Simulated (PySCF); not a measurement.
Gas-phase reaction: SnF4 + 3 SnCl4 ⇌ 4 SnCl2 + 4 ClF

Method: PySCF energies (xtb for GFN2) plus ideal-gas RRHO corrections (1 bar). † marks an energy on the PBE0/def2-TZVP geometry and frequencies; other levels use their own. MP2 and CCSD(T) freeze the core. All species are closed-shell singlets. Sn: scalar-relativistic def2 core potential, no spin-orbit coupling. MP2 isn't extrapolated to the basis-set limit; its ΔH°(298 K) is 1685.1 kJ in def2-SVP and 1570.5 kJ in def2-TZVPP. CCSD(T) isn't extrapolated to the basis-set limit; its ΔH°(298 K) is 1544.8 kJ in def2-SVP and 1508.7 kJ in def2-TZVPP. The harmonic model lacks anharmonicity and excited electronic states, which grow with temperature; levels with a mode under 35 cm⁻¹ are left out. Soft modes under 120 cm⁻¹ make the harmonic entropy rough for SnCl4, SnCl2.

| level | ΔE electronic, kJ | ΔH°(298 K), kJ | ΔS°(298 K), J/K | ΔG°(1800 K), kJ |
|---|---|---|---|---|
| BLYP/def2-TZVP† | 1203 | 1185 | 666 | 67 |
| CCSD(T)/def2-SVP† | 1562 | 1545 | 666 | 427 |
| GFN2-xTB | 475 | 462 | 595 | -519 |
| HF/def2-TZVP† | 1579 | 1562 | 666 | 444 |
| MP2/def2-TZVPP† | 1588 | 1571 | 666 | 452 |
| PBE0/def2-TZVP | 1450 | 1433 | 666 | 315 |
| r2SCAN/def2-TZVP† | 1511 | 1494 | 666 | 376 |
ΔH° is lowest at GFN2-xTB and highest at MP2/def2-TZVPP†. No reference value is set beside these.
